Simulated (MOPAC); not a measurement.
MOPAC input (MNDO):

```
MNDO PRECISE GNORM=0.05 LET XYZ CHARGE=-1 GEO-OK AUX(PRECISION=9) THREADS=1
NO3

O    -0.85177100 1   -0.26287000 1   -1.11410600 1
O    -0.78317200 1   -0.24781200 1    0.26779000 1
N     0.38790200 1    0.11808400 1    0.85166700 1
O     1.29552900 1    0.40735900 1    0.10110800 1
```

From the output:

```
                                                       MOPAC v23.2.5 Linux

          FINAL HEAT OF FORMATION =        -34.22781 KCAL/MOL =    -143.20916 KJ/MOL

          COSMO AREA              =         75.78 SQUARE ANGSTROMS
          COSMO VOLUME            =         56.65 CUBIC ANGSTROMS

          GRADIENT NORM           =          0.02459          =       0.01230 PER ATOM
          IONIZATION POTENTIAL    =          2.801592 EV
          HOMO LUMO ENERGIES (EV) =         -2.802  6.192
          NO. OF FILLED LEVELS    =         12
          MOLECULAR WEIGHT        =         62.0049         POINT GROUP:  Cs

          MOLECULAR DIMENSIONS (Angstroms)

            Atom       Atom       Distance
            O     4    O     1     2.54992
            O     2    O     1     1.04957
            N     3    O     4     0.00000

          SCF CALCULATIONS        =         15

   ATOM   CHEMICAL          X               Y               Z
  NUMBER   SYMBOL      (ANGSTROMS)     (ANGSTROMS)     (ANGSTROMS)

     1       O         -0.86009715  *  -0.26589245  *  -1.02925800  *
     2       O         -0.74637463  *  -0.23596465  *   0.21209433  *
     3       N          0.34906081  *   0.10619608  *   0.77993279  *
     4       O          1.30339976  *   0.40965711  *   0.13907418  *

                             CARTESIAN COORDINATES

   1    O       -0.860097150    -0.265892452    -1.029257998
   2    O       -0.746374631    -0.235964655     0.212094334
   3    N        0.349060812     0.106196082     0.779932794
   4    O        1.303399760     0.409657105     0.139074183

           Empirical Formula: N O3  =     4 atoms

      MOLECULAR POINT GROUP   :   Cs

                  EIGENVALUES
 -40.04943 -35.85796 -27.21321 -18.01183 -13.58952 -11.36762 -11.18136  -8.54794
  -7.45190  -5.79210  -3.43175  -2.80159   6.19180  10.33775  12.57531  15.02984

              NET ATOMIC CHARGES AND DIPOLE CONTRIBUTIONS

  ATOM NO.   TYPE          CHARGE      No. of ELECS.   s-Pop       p-Pop
    1          O          -0.684583        6.6846     1.95236     4.73222
    2          O          -0.006245        6.0062     1.84847     4.15777
    3          N           0.092036        4.9080     1.77848     3.12948
    4          O          -0.401208        6.4012     1.91166     4.48955
 DIPOLE           X         Y         Z       TOTAL
 POINT-CHG.     0.496     0.140     3.461     3.499
 HYBRID         0.168     0.056    -0.766     0.787
 SUM            0.664     0.196     2.694     2.782

          ATOMIC ORBITAL ELECTRON POPULATIONS

     Atom    s        px        py        pz
    1  O   1.95236   1.92550   1.91361   0.89311
    2  O   1.84847   1.28878   1.64933   1.21966
    3  N   1.77848   0.91354   0.94524   1.27070
    4  O   1.91166   1.31103   1.43624   1.74228

 **********************
 *                    *
 * JOB ENDED NORMALLY *
 *                    *
 **********************

 == MOPAC DONE ==
```

The dipole moment of an ion depends on the origin.

The geometry given is a B3LYP-D3(BJ)/def2-TZVP minimum.
